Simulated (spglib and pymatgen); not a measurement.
## Cs3BiF6: one structure

A powder of Cs$_{3}$BiF$_{6}$ is cubic.

Simulated powder pattern, Ag Kα, λ = 0.560885 Å (kinematic, ideal powder, no thermal factors, no anomalous dispersion; the 18 strongest lines at most, above 1 %, up to 2θ = 30°):

| 2θ (°) | I/Imax (%) |
|---|---|
| 5.53 | 5.6 |
| 6.38 | 4.9 |
| 9.03 | 100 |
| 10.59 | 2.1 |
| 12.79 | 34 |
| 14.30 | 2.5 |
| 15.68 | 49 |
| 16.63 | 2.0 |
| 18.12 | 25 |
| 18.96 | 1.8 |
| 19.23 | 1.4 |
| 20.28 | 26 |
| 22.24 | 8.8 |
| 22.93 | 1.2 |
| 24.05 | 31 |
| 25.73 | 4.2 |
| 27.32 | 15 |
| 28.83 | 11 |

### Question
What lattice and cell parameters give these lines?

### Answer
With 1/d² = (h² + k² + l²)/a², the values of sin²θ stand in the ratios 3 : 4 : 8 : 11 : 16 : 20 : 24 : 27 : 32 : 35 : 36 : 40 : 48 : 51 : 56 : 64 : 72 : 80. Centring F, a = 10.0749 Å, b = 10.0749 Å, c = 10.0749 Å, α = 90.00°, β = 90.00°, γ = 90.00°. Lines: 5.53° (111), 6.38° (200), 9.03° (220), 10.59° (311), 12.79° (400), 14.30° (420), 15.68° (422), 16.63° (511)+(333), 18.12° (440), 18.96° (531), 19.23° (442)+(600), 20.28° (620), 22.24° (444), 22.93° (551)+(711), 24.05° (642), 25.73° (800), 27.32° (822)+(660), 28.83° (840). The structure behind the pattern has space group Fm-3m (No. 225); the lines alone need not fix it.

Coordinates from mp-1112606 of the Materials Project (computed, not measured). (spglib and pymatgen; tolerance 0.01 Å.)
